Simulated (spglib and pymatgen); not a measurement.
An unreduced description of a crystal follows.

```cif
data_Al4Ce3Si6
_chemical_formula_sum 'Al4 Ce3 Si6'
_space_group_name_H-M_alt 'P 1'
_space_group_IT_number 1
_cell_length_a 17.67157
_cell_length_b 18.15518
_cell_length_c 19.08567
_cell_angle_alpha 34.286
_cell_angle_beta 22.194
_cell_angle_gamma 13.254
loop_
_space_group_symop_operation_xyz
  'x, y, z'
loop_
_atom_site_label
_atom_site_type_symbol
_atom_site_fract_x
_atom_site_fract_y
_atom_site_fract_z
_atom_site_occupancy
Al1 Al 0.82276 0.43225 0.97964 1
Al2 Al 0.43495 0.43225 0.97964 1
Al3 Al 0.38237 0.43225 0.31297 1
Al4 Al 0.99456 0.43225 0.31297 1
Ce1 Ce 0.90866 0.43225 0.64631 1
Ce2 Ce 0.51790 0.43225 0.64631 1
Ce3 Ce 0.29942 0.43225 0.64631 1
Si1 Si 0.29064 0.43225 0.97964 1
Si2 Si 0.67780 0.43225 0.97964 1
Si3 Si 0.07318 0.43225 0.97964 1
Si4 Si 0.52668 0.43225 0.31297 1
Si5 Si 0.74414 0.43225 0.31297 1
Si6 Si 0.13952 0.43225 0.31297 1
```

### Question
Find the space group, the conventional cell and the occupied Wyckoff positions.

### Answer
Trigonal, point group -3m, Pearson symbol hP13; the primitive cell holds 13 atoms. Sites, in one of the equivalent choices of origin:

Space group P-3m1 (No. 164); a = b = 4.162 Å, c = 17.672 Å, α = β = 90.00°, γ = 120.00°

| atom | site | symmetry | x | y | z |
|---|---|---|---|---|---|
| Ce | 2c | 3m. | 0.0000 | 0.0000 | 0.1092 |
| Ce | 1b | -3m. | 0.0000 | 0.0000 | 0.5000 |
| Al | 2d | 3m. | 0.3333 | 0.6667 | 0.2526 |
| Al | 2d | 3m. | 0.6667 | 0.3333 | 0.3596 |
| Si | 2d | 3m. | 0.3333 | 0.6667 | 0.0021 |
| Si | 2d | 3m. | 0.6667 | 0.3333 | 0.2153 |
| Si | 2d | 3m. | 0.3333 | 0.6667 | 0.3975 |

The structure is the DFT-relaxed one (GGA, GGA+U or r2SCAN) of Materials Project entry mp-29113. Analysis: spglib and pymatgen, 0.01 Å.
